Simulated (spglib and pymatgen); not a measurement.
An unreduced description of a crystal follows.

```yaml
crystal:
  lattice:
    - [-2.60572, -6.06502, -2.81637]
    - [7.65786, -2.39218, -1.93355]
    - [-4.17355, -7.07359, 0.80612]
  atoms:
    - { symbol: B, position: [0.27266, 0.67605, 0.21751] }
    - { symbol: B, position: [0.55850, 0.62619, 0.16765] }
    - { symbol: B, position: [0.07099, 0.08773, 0.33086] }
    - { symbol: B, position: [0.47433, 0.58773, 0.42752] }
    - { symbol: B, position: [0.98682, 0.54927, 0.09073] }
    - { symbol: B, position: [0.55850, 0.26343, 0.80489] }
    - { symbol: B, position: [0.90990, 0.41203, 0.95349] }
    - { symbol: B, position: [0.07099, 0.58773, 0.83086] }
    - { symbol: B, position: [0.47433, 0.08773, 0.92752] }
    - { symbol: B, position: [0.98682, 0.91203, 0.45349] }
    - { symbol: B, position: [0.90990, 0.12619, 0.66765] }
    - { symbol: B, position: [0.63542, 0.76343, 0.30489] }
    - { symbol: B, position: [0.63542, 0.04927, 0.59073] }
    - { symbol: B, position: [0.27266, 0.49941, 0.04087] }
    - { symbol: B, position: [0.09602, 0.17605, 0.71751] }
    - { symbol: B, position: [0.44930, 0.99941, 0.54087] }
    - { symbol: Ce, position: [0.39878, 0.77467, 0.81613] }
    - { symbol: Ce, position: [0.77266, 0.27467, 0.31613] }
    - { symbol: Ce, position: [0.14654, 0.40079, 0.44225] }
    - { symbol: Ce, position: [0.77266, 0.90079, 0.94225] }
```

Question: What is the symmetry of this crystal? Give space group, standard cell and sites.

Answer: Tetragonal, point group 4/mmm, Pearson symbol tP20; the primitive cell holds 20 atoms. Sites, in one of the equivalent choices of origin:

Space group P4/mbm (No. 127); a = b = 7.1768 Å, c = 4.0740 Å, α = β = γ = 90.00°

```
atom  site  symmetry       x       y       z
----  ----  --------  ------  ------  ------
Ce      4g      m.2m  0.3131  0.1869  0.0000
B       8j       m..  0.0385  0.1757  0.5000
B       4e       4..  0.0000  0.0000  0.2017
B       4h      m.2m  0.0883  0.4117  0.5000
```

The structure is the DFT-relaxed one (GGA, GGA+U or r2SCAN) of Materials Project entry mp-1974. Worked out with spglib and pymatgen to 0.01 Å.
